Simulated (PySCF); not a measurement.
Gas-phase reaction: 2 AlOF + 2 F2 = Al2F6 + O2

Computed with PySCF (xtb for GFN2) and rigid-rotor harmonic-oscillator thermochemistry at 1 bar. Table values come from the NASA 1993 polynomials. After a fit of one offset per element over all species, the range-separated, M06-2X, PBE0/def2-QZVP and CCSD(T)/def2-TZVPP enthalpies, where run, lie to one side of the table for AlOF (+153 kJ/mol), Al2F6 (+36 kJ/mol): a fault of the table's entry, another state or a shared error of the levels is possible; this was not checked at source. † marks an energy on the PBE0/def2-TZVP geometry and frequencies; other levels use their own. Open shells (unrestricted): O2 (multiplicity 3); the rest are closed-shell singlets. GFN2 has no spin-polarisation term. For this reaction the table lies outside the span of B3LYP, M06-2X, MP2, PBE0, r2SCAN, ωB97M-V, ωB97X-V in their largest bases here; which side is off was not settled. The table's entry may be an old estimate for AlOF, Al2F6 (not checked at source).

| level | ΔH°(298 K), kJ |
|---|---|
| table | -1470.5 |
| BLYP/def2-TZVP† | -1616.4 |
| GFN2-xTB | -1096.4 |
| HF/def2-TZVP† | ___ |
| M06-2X/def2-TZVP† | -1839.1 |
| PBE/def2-SVP | ___ |
| PBE0/def2-TZVP | ___ |

What belongs in the gaps?


- HF/def2-TZVP†, ΔH°(298 K), kJ: -2022.9
- PBE/def2-SVP, ΔH°(298 K), kJ: -1711.2
- PBE0/def2-TZVP, ΔH°(298 K), kJ: -1767.1
